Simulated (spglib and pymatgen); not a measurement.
Space group C2/c (No. 15); a = 12.6864 Å, b = 5.7077 Å, c = 12.4814 Å, α = 90.00°, β = 91.24°, γ = 90.00°

```json
[
 {"atom": "Bi", "site": "8f", "symmetry": "1", "x": "0.0910", "y": "0.2419", "z": "0.0433"},
 {"atom": "Te", "site": "8f", "symmetry": "1", "x": "0.1907", "y": "0.2670", "z": "0.3591"},
 {"atom": "W", "site": "4e", "symmetry": "2", "x": "0.0000", "y": "0.1766", "z": "0.7500"},
 {"atom": "O", "site": "8f", "symmetry": "1", "x": "0.0752", "y": "0.3958", "z": "0.4386"},
 {"atom": "O", "site": "8f", "symmetry": "1", "x": "0.0008", "y": "0.0925", "z": "0.9010"},
 {"atom": "O", "site": "8f", "symmetry": "1", "x": "0.1148", "y": "0.1128", "z": "0.2448"},
 {"atom": "O", "site": "8f", "symmetry": "1", "x": "0.2171", "y": "0.0003", "z": "0.4512"},
 {"atom": "O", "site": "8f", "symmetry": "1", "x": "0.3891", "y": "0.1235", "z": "0.2560"}
]
```

Q: Which reflections appear in the electron diffraction pattern down [211]?

A: one of each Friedel pair, out to 0.63 1/Å (kinematic intensities, thin crystal, no double diffraction; above 0.5 % of the strongest):

```
hkl      g (1/Å)  d (Å)  I (%)
-------  -------  -----  -----
1 1 -3     0.306  3.264    0.6
2 0 -4     0.354  2.824    100
0 2 -2     0.385  2.595    1.6
2 -2 -2    0.415  2.410    2.4
1 -3 1     0.538  1.860    4.6
2 2 -6     0.613  1.632    9.2
3 -3 -3    0.623  1.606    5.2
3 1 -7     0.629  1.590    1.2
```

The structure is the DFT-relaxed one (GGA, GGA+U or r2SCAN) of Materials Project entry mp-559837. Analysis: spglib and pymatgen, 0.01 Å.
